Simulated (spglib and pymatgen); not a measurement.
**LaNi₂: a form to analyse**

Space group Fd-3m, origin choice 1 (No. 227); a = b = c = 7.306 Å, α = β = γ = 90.00°

| atom | site | symmetry | x | y | z |
|---|---|---|---|---|---|
| La | 8b | -43m | 0.5000 | 0.5000 | 0.5000 |
| Ni | 16c | .-3m | 0.1250 | 0.1250 | 0.1250 |

Q: Compute the powder pattern for Cu Kα1 radiation (λ = 1.54056 Å).

A: Simulated powder pattern, Cu Kα1, λ = 1.54056 Å (kinematic, ideal powder, no thermal factors, no anomalous dispersion; the 30 strongest lines at most, above 1 %, up to 2θ = 90°):

```tsv
2θ (°)	d (Å)	I/Imax (%)	hkl
21.04	4.218	5.9	(111)
34.70	2.583	56	(220)
40.93	2.203	100	(311)
42.84	2.109	19	(222)
54.72	1.676	1.6	(331)
62.19	1.491	20	(422)
66.43	1.406	30	(511)+(333)
73.22	1.292	23	(440)
77.18	1.235	1.4	(531)
83.64	1.155	9.0	(620)
87.47	1.114	11	(533)
88.75	1.101	6.1	(622)
```

Coordinates from mp-2708 of the Materials Project (computed, not measured). (spglib and pymatgen; tolerance 0.01 Å.)
